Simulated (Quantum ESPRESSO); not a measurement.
**A self-consistent single point of PdAu₃ (P1, 4 atoms in the cell) with Quantum ESPRESSO**

Method: PBEsol, GBRV 1.5 ultrasoft (PBESOL) pseudopotentials (plane waves; Quantum ESPRESSO 7.5).

The input file:

```fortran
&CONTROL
 calculation = 'scf',
 prefix = 'run',
 outdir = './out',
 pseudo_dir = './',
 tprnfor = .true.,
 tstress = .true.,
/
&SYSTEM
 ibrav = 0,
 nat = 4,
 ntyp = 2,
 ecutwfc = 40,
 ecutrho = 320,
 occupations = 'smearing',
 smearing = 'gauss',
 degauss = 0.0036749,
/
&ELECTRONS
 conv_thr = 1e-10,
 mixing_beta = 0.3,
/
ATOMIC_SPECIES
Pd   106.4200  pd_pbesol_v1.4.uspp.F.UPF
Au   196.9666  au_pbesol_v1.uspp.F.UPF
CELL_PARAMETERS {bohr}
  -3.87885184     3.87885184     7.56391227
   3.87885184    -3.87885184     7.56391227
   3.87885184     3.87885184    -7.56391227
ATOMIC_POSITIONS {alat}
Pd    0.00859864   -0.01988111   -0.01078691
Au   -0.01896242    0.42821001    0.40693990
Au    0.42912205    0.00828231    0.40621700
Au   -0.00362535   -0.00147912    0.81667995
K_POINTS {automatic}
5 5 6  0 0 0
```

Output, abridged:

```
     G-vector sticks info
     --------------------
     sticks:   dense  smooth     PW     G-vecs:    dense   smooth      PW
     Sum        2117    1053    341                44003    15503    2913

     bravais-lattice index     =            0
     lattice parameter (alat)  =       9.3436  a.u.
     unit-cell volume          =     455.2111 (a.u.)^3
     number of atoms/cell      =            4
     number of atomic types    =            2
     number of electrons       =        49.00
     number of Kohn-Sham states=           30
     kinetic-energy cutoff     =      40.0000  Ry
     charge density cutoff     =     320.0000  Ry
     scf convergence threshold =      1.0E-10
     mixing beta               =       0.3000
     number of iterations used =            8  plain     mixing
     Exchange-correlation= SLA  PW   PSX  PSC
                           (   1   4  10   8   0   0   0)

     crystal axes: (cart. coord. in units of alat)
               a(1) = (  -0.415133   0.415133   0.809525 )
               a(2) = (   0.415133  -0.415133   0.809525 )
               a(3) = (   0.415133   0.415133  -0.809525 )

     reciprocal axes: (cart. coord. in units 2 pi/alat)
               b(1) = (  0.000000  1.204435  0.617646 )
               b(2) = (  1.204435  0.000000  0.617646 )
               b(3) = (  1.204435  1.204435  0.000000 )

     ./pd_pbesol_v1.4.uspp.F.UPF
     Pseudo is Ultrasoft + core correction, Zval = 16.0
     Using radial grid of  887 points,  6 beta functions with:
     Q(r) pseudized with  8 coefficients,  rinner =    1.130   1.130   1.130
                                                       1.130   1.130

     ./au_pbesol_v1.uspp.F.UPF
     Pseudo is Ultrasoft + core correction, Zval = 11.0
     Using radial grid of  985 points,  7 beta functions with:
     Q(r) pseudized with  6 coefficients,  rinner =    1.900   1.900   1.900
                                                       1.900   1.900   1.900
                                                       1.900

     atomic species   valence    mass     pseudopotential
     Pd               16.00   106.42000     Pd( 1.00)
     Au               11.00   196.96660     Au( 1.00)

     No symmetry found

   Cartesian axes

     site n.     atom                  positions (alat units)
         1        Pd     tau(   1) = (   0.0085986  -0.0198811  -0.0107869  )
         2        Au     tau(   2) = (  -0.0189624   0.4282100   0.4069399  )
         3        Au     tau(   3) = (   0.4291220   0.0082823   0.4062170  )
         4        Au     tau(   4) = (  -0.0036253  -0.0014791   0.8166800  )

     number of k points=   263  Gaussian smearing, width (Ry)=  0.0037

     Number of k-points >= 100: set verbosity='high' to print them.

     Dense  grid:    44003 G-vectors     FFT dimensions: (  54,  54,  54)

     Smooth grid:    15503 G-vectors     FFT dimensions: (  40,  40,  40)

     Initial potential from superposition of free atoms

     starting charge      48.4997, renormalised to      49.0000

     negative rho (up, down):  7.506E-02 0.000E+00

     Self-consistent Calculation

     iteration #  1     ecut=    40.00 Ry     beta= 0.30
     Davidson diagonalization with overlap
     ethr =  1.00E-02,  avg # of iterations =  2.4

     negative rho (up, down):  7.514E-02 0.000E+00

     total energy              =    -542.74433883 Ry
     estimated scf accuracy    <       0.95552372 Ry

     iteration #  2     ecut=    40.00 Ry     beta= 0.30
     Davidson diagonalization with overlap
     ethr =  1.95E-03,  avg # of iterations =  2.0

     negative rho (up, down):  7.587E-02 0.000E+00

     total energy              =    -542.85084625 Ry
     estimated scf accuracy    <       0.29342288 Ry

     iteration #  3     ecut=    40.00 Ry     beta= 0.30
     Davidson diagonalization with overlap
     ethr =  5.99E-04,  avg # of iterations =  2.0

     negative rho (up, down):  7.624E-02 0.000E+00

     total energy              =    -542.89506179 Ry
     estimated scf accuracy    <       0.04102727 Ry

   [... 9 blocks of this kind left out ...]

     iteration # 13     ecut=    40.00 Ry     beta= 0.30
     Davidson diagonalization with overlap
     ethr =  1.11E-12,  avg # of iterations =  3.3

     negative rho (up, down):  7.721E-02 0.000E+00

     total energy              =    -542.90000867 Ry
     estimated scf accuracy    <          1.2E-10 Ry

     iteration # 14     ecut=    40.00 Ry     beta= 0.30
     Davidson diagonalization with overlap
     ethr =  2.37E-13,  avg # of iterations =  2.2

     negative rho (up, down):  7.721E-02 0.000E+00

     End of self-consistent calculation

     Number of k-points >= 100: set verbosity='high' to print the bands.

     the Fermi energy is    15.4200 ev

!    total energy              =    -542.90000867 Ry
     estimated scf accuracy    <          1.0E-11 Ry
     smearing contrib. (-TS)   =      -0.00028222 Ry
     internal energy E=F+TS    =    -542.89972644 Ry

     The total energy is F=E-TS. E is the sum of the following terms:
     one-electron contribution =     -33.32053354 Ry
     hartree contribution      =      70.19332550 Ry
     xc contribution           =    -217.04919370 Ry
     ewald contribution        =    -362.72332470 Ry

     convergence has been achieved in  14 iterations

     negative rho (up, down):  7.721E-02 0.000E+00

     Forces acting on atoms (cartesian axes, Ry/au):

     atom    1 type  1   force =    -0.01756056    0.02906171    0.01767006
     atom    2 type  2   force =     0.03879828   -0.01431835   -0.00402388
     atom    3 type  2   force =    -0.02738595   -0.01226868   -0.00845998
     atom    4 type  2   force =     0.00614823   -0.00247468   -0.00518620

     Total force =     0.065074     Total SCF correction =     0.000010

     negative rho (up, down):  7.721E-02 0.000E+00
          total   stress  (Ry/bohr**3)                   (kbar)     P=      -37.50
  -0.00029314  -0.00002201   0.00001466          -43.12       -3.24        2.16
  -0.00002201  -0.00025787   0.00002180           -3.24      -37.93        3.21
   0.00001466   0.00002180  -0.00021383            2.16        3.21      -31.46

   JOB DONE.
```

The run converged in 14 iterations.

The starting cell comes from a database of computed structures (which also holds hypothetical and non-ambient phases and stackings), without a prior relaxation at this level. Its atoms were displaced at random from the sites of space group no. 139. Spin polarisation is off. With a pressure of about -4 GPa the cell is away from its equilibrium volume at this level. Forces in this geometry exceed 1 eV/Å.

Cost on one core of a shared machine: roughly 9 min.
